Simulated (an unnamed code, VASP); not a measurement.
# K32Be31O48 (V_Be hop (2.0 A)) in two plane-wave programs, part 2 of 2

Aim: how closely do two programs agree when they are given the same cell, functional and k mesh?  The cell is taken from a series of runs on this material, whose earlier steps may have relaxed or scaled it; both programs get it as it stands.

VASP 6.6.1 and the unnamed code.

So far: Set-up; the unnamed code: single point, PBEsol.

## Step 3: VASP: single point, PBEsol

Level of this step: PBEsol; plane waves and PAW (K_sv, Be, O) (VASP).

The same cell, functional and mesh now go to VASP, with its own data sets and cutoff.

Lines of VASP's logs that name or quote its potential files are left out.

Contents of INCAR:

```
SYSTEM = K32Be31O48
PREC = Accurate
ENCUT = 520
EDIFF = 1E-05
NELM = 100
ISMEAR = 0
SIGMA = 0.01
LREAL = Auto
ALGO = Fast
GGA = PS
NELECT = 640
NBANDS = 397
LORBIT = 11
LWAVE = .FALSE.
LCHARG = .FALSE.
ISIF = 2
ISYM = 0
```

Contents of POSCAR:

```
K32Be31O48
1.0
   -7.6607507860      8.0156953946      5.6610429304
    4.4036390770    -16.0313907893     11.2567393983
    7.6607507860      8.0156953946     -5.6610429304
K Be O
32 31 48
Direct
    0.1761579621      0.0869117138      0.3748262336
    0.1581006947      0.3219279353      0.8460709683
[... 1 atom line left out ...]
    0.6434267952      0.2925387062      0.2674800889
    0.2601124812      0.1146145687      0.1094895707
[... 2 atom lines left out ...]
    0.7438155812      0.3590547630      0.1050847060
    0.2124453541      0.0460807334      0.7680404848
    0.2384079260      0.3181877137      0.2791973793
[... 2 atom lines left out ...]
    0.4041699067      0.2733792109      0.8335592583
    0.3909084989      0.4986587490      0.2647733497
[... 1 atom line left out ...]
    0.8704315739      0.4971807897      0.7517712489
[... 2 atom lines left out ...]
    0.6643361510      0.5744092367      0.8513676702
[... 3 atom lines left out ...]
    0.7250381548      0.5674407974      0.5441500899
[... 3 atom lines left out ...]
    0.7047640682      0.5600845505      0.2601676117
    0.6897915659      0.7651393155      0.7323295051
[... 4 atom lines left out ...]
    0.0227665705      0.2413048138      0.9595141078
    0.0152340131      0.4905791353      0.4519316613
    0.5229003423      0.2451924951      0.4559061063
    0.5130515923      0.4873681312      0.9535965494
[... 2 atom lines left out ...]
    0.4788037487      0.1164370345      0.7945750501
[... 1 atom line left out ...]
    0.4479859818      0.3095301823      0.1312329768
[... 2 atom lines left out ...]
    0.5340803633      0.0939234697      0.1703540342
[... 1 atom line left out ...]
    0.0249971658      0.0912269414      0.6660316650
[... 9 atom lines left out ...]
    0.4806653839      0.5573170772      0.6196960848
[... 2 atom lines left out ...]
    0.9809719393      0.7847222880      0.5888948634
    0.5133506348      0.5916687881      0.1527096984
[... 1 atom line left out ...]
    0.0113333559      0.5883180366      0.6494528479
[... 1 atom line left out ...]
    0.9884581511      0.1535752873      0.7835748544
[... 1 atom line left out ...]
    0.5052869542      0.1651896735      0.2894071678
[... 4 atom lines left out ...]
    0.4929154035      0.1655873857      0.9520173426
[... 1 atom line left out ...]
    0.3003519368      0.2295094385      0.0637454366
[... 2 atom lines left out ...]
    0.1221584963      0.1275611304      0.6165301925
    0.0991122483      0.3703539126      0.0872838607
    0.6464352917      0.1249481656      0.1332013264
    0.5955652303      0.3738353126      0.5955224366
[... 1 atom line left out ...]
    0.4387831646      0.4629603876      0.0279995063
    0.9604481486      0.2188758356      0.0434477070
    0.9405342438      0.4600939834      0.5216803259
    0.1068498545      0.1590842469      0.2696494313
[... 1 atom line left out ...]
    0.6028274287      0.1627843738      0.7741488545
    0.5940724605      0.4039888798      0.2153903354
    0.9893066881      0.6551071925      0.7828743473
[... 5 atom lines left out ...]
    0.4859236186      0.5137581911      0.4740518112
[... 1 atom line left out ...]
    0.3509479218      0.5141013869      0.6356851833
[... 1 atom line left out ...]
    0.8516604315      0.5079420570      0.1087350163
    0.8537197873      0.7454945322      0.6035926172
[... 10 atom lines left out ...]
    0.6105966597      0.6757131115      0.8196141232
    0.6097038086      0.9181021551      0.2938913563
```

Contents of KPOINTS:

```
Points of the shifted mesh
1
Reciprocal
 0.2500000000  0.2500000000  0.2500000000 1
```

Potentials, in the order of the species: K_sv, Be and O (PBE family, release 64).

The run is started by

```sh
export OMP_NUM_THREADS=5
mpirun -np 1 vasp_std
```

Numbers of over 12 decimals in the logs are rounded to 6 here.

Output:

```text
[banner, memory and clock lines left out]
running    1 mpi-ranks, on    1 nodes
[...]
Offloading initialized ...    1 GPUs detected
[...]
|                                                                             |
|               ----> ADVICE to this user running VASP <----                  |
|                                                                             |
|     You enforced a specific xc type in the INCAR file but a different       |
|     [... a line on the potential file left out ...]
|     I HOPE YOU KNOW WHAT YOU ARE DOING!                                     |
|                                                                             |

 LDA part: xc-table for (Slater+PW92), standard interpolation
 POSCAR, INCAR and KPOINTS ok, starting setup
[...]
entering main loop
       N       E                     dE             d eps       ncg     rms          rms(c)
DAV:   1     0.541255656254E+04    0.54126E+04   -0.31318E+05   794   0.150E+03
DAV:   2    -0.193638825301E+03   -0.56062E+04   -0.54217E+04   975   0.424E+02
[...]
WARNING in EDDRMM: call to ZHEGV failed, returncode =   8  4    279
RMM:  20    -0.635885009903E+03   -0.26815E-03   -0.25208E-03  1473   0.533E-02    0.106E-02
RMM:  21    -0.635885150625E+03   -0.14072E-03   -0.13158E-03  1432   0.386E-02    0.167E-02
WARNING in EDDRMM: call to ZHEGV failed, returncode =   8  4    212
WARNING in EDDRMM: call to ZHEGV failed, returncode =   6  3    217
WARNING in EDDRMM: call to ZHEGV failed, returncode =   8  4    267
WARNING in EDDRMM: call to ZHEGV failed, returncode =   8  4    304
RMM:  22    -0.635885227736E+03   -0.77110E-04   -0.71455E-04  1391   0.296E-02    0.120E-02
WARNING in EDDRMM: call to ZHEGV failed, returncode =   8  4    294
WARNING in EDDRMM: call to ZHEGV failed, returncode =   8  4    300
RMM:  23    -0.635885273952E+03   -0.46217E-04   -0.45741E-04  1268   0.221E-02    0.124E-02
WARNING in EDDRMM: call to ZHEGV failed, returncode =   6  3    216
RMM:  24    -0.635885298293E+03   -0.24341E-04   -0.23180E-04  1129   0.165E-02    0.913E-03
RMM:  25    -0.635885311778E+03   -0.13485E-04   -0.13362E-04  1066   0.125E-02    0.865E-03
WARNING in EDDRMM: call to ZHEGV failed, returncode =   8  4    272
RMM:  26    -0.635885317634E+03   -0.58558E-05   -0.64256E-05   963   0.968E-03
   1 F= -.63588532E+03 E0= -.63588532E+03  d E =-.422778E-15
```

OUTCAR, selected parts (step 3):

```text
  Total        8.9331784     25.0858345     17.6157466      0.6459846     -2.0696327      3.4565839
  in kB        8.0311953     22.5529176     15.8370845      0.5807595     -1.8606619      3.1075726
  external PRESSURE =      15.4737325 kB  Pullay stress =       0.0000000 kB

 POSITION                                       TOTAL-FORCE (eV/Angst)
 -----------------------------------------------------------------------------------
      1.90468      3.02321     -0.14633         0.005717     -0.003767      0.006580
      6.68802      2.88818     -0.27077         0.001326     -0.005942      0.011997
      2.04411     11.04221     -0.15810        -0.002214     -0.003692      0.009447
     -1.59180      2.61175      5.42128         0.021612     -0.000946      0.010257
     -0.64916      1.12519      2.14287         0.009577      0.010009      0.005680
      4.31011      1.19279      2.13888        -0.001606      0.008401      0.002069
[...]
-4.46506     -0.13964     11.08120        -0.079684     -0.015575      0.005473
      0.45203      0.00338     11.05298        -0.082411     -0.012511      0.008461
     -0.15728     -4.14634      8.70187         0.079422     -0.012232     -0.000200
      4.78330     -3.96975      8.73797         0.080903     -0.010850     -0.002692
      7.47921     -4.13490      3.01012         0.080073     -0.012589     -0.003506
      4.76895    -12.10212      8.68474         0.081744     -0.011640     -0.002938
     -0.89327     11.74205      2.88861        -0.004076      0.016799      0.005084
[...]
-----------------------------------------------------------------------------------
    total drift:                               -0.001019     -0.040577      0.014673

  FREE ENERGIE OF THE ION-ELECTRON SYSTEM (eV)
  ---------------------------------------------------
  free  energy   TOTEN  =      -635.8853176335 eV

  energy  without entropy=     -635.8853176335  energy(sigma->0) =     -635.88531763

[... 3 further parts left out ...]
[key lines of the parts left out:]
E-fermi :   0.4818
```

The cell is charged against a uniform background.

The run ends at a pressure of 1.55 GPa, with forces up to 0.086 eV/Å.

## Step 4: Side by side

Known differences besides the PAW data sets themselves: fixed occupations in the unnamed code, narrow Gaussian smearing in VASP; the cutoff is 420 eV in the unnamed code and 520 eV in VASP (PREC = Accurate, projectors in real space); the unnamed code makes its cores anew for this functional, VASP keeps those of its PBE data sets; VASP leaves aspherical gradient terms in its spheres out (LASPH is not set), the unnamed code keeps them. Total energies have different zeros and are not compared.

The two programs side by side:

| quantity | unnamed code | VASP | difference |
| --- | --- | --- | --- |
| gap on the k mesh (eV) | 2.873 | 2.867 | +0.006 |

Forces on 10 of the 111 atoms, picked by the larger force of the two programs (eV/Å; atoms numbered as in POSCAR):

| atom | unnamed code x, y, z | VASP x, y, z |
| --- | --- | --- |
| Be36 | -0.001, 0.006, -0.008 | -0.081, -0.002, -0.014 |
| Be37 | 0.000, -0.004, 0.000 | 0.085, -0.012, 0.008 |
| Be43 | 0.001, -0.002, 0.002 | -0.082, -0.010, 0.006 |
| Be45 | -0.001, 0.005, -0.008 | 0.083, -0.002, -0.023 |
| Be47 | -0.001, -0.002, 0.000 | 0.080, -0.018, -0.004 |
| Be48 | 0.000, 0.001, 0.000 | -0.081, -0.011, -0.007 |
| Be50 | -0.001, 0.003, 0.000 | -0.083, -0.009, -0.006 |
| Be57 | 0.002, -0.006, 0.002 | -0.080, -0.022, 0.008 |
| Be59 | -0.002, 0.001, -0.003 | -0.082, -0.013, 0.008 |
| Be63 | 0.000, -0.001, 0.001 | 0.082, -0.012, -0.003 |

The forces differ by 32 meV/Å r.m.s., which is 99.7 % of the r.m.s. force of 0.03 eV/Å (both taken over all components).

## Step 5: Summary of results

| Item | Value |
| --- | --- |
| r.m.s. force difference (single point, PBEsol) | 32 meV/Å |

The r.m.s. force difference is 32 meV/Å (single point, PBEsol), beyond the 12 meV/Å picked in this series as the mark of a large difference. No further run was made for the single point, PBEsol pair, so its cause stays open. How closely two codes agree says nothing of how well the functional describes the real material.

[Lines on the potential files, build, host, timing and source positions are cut from VASP's logs without a mark.]

[Logs are printed without paths, hosts, clocks, repeated set-up lines and the standing remarks that a program may print on its own settings, such as how far it seeks lower states.]

[Hosts, paths, dates, database ids (printed as entryN), source tags and the programs' standing remarks are cut or masked in the printed files.]
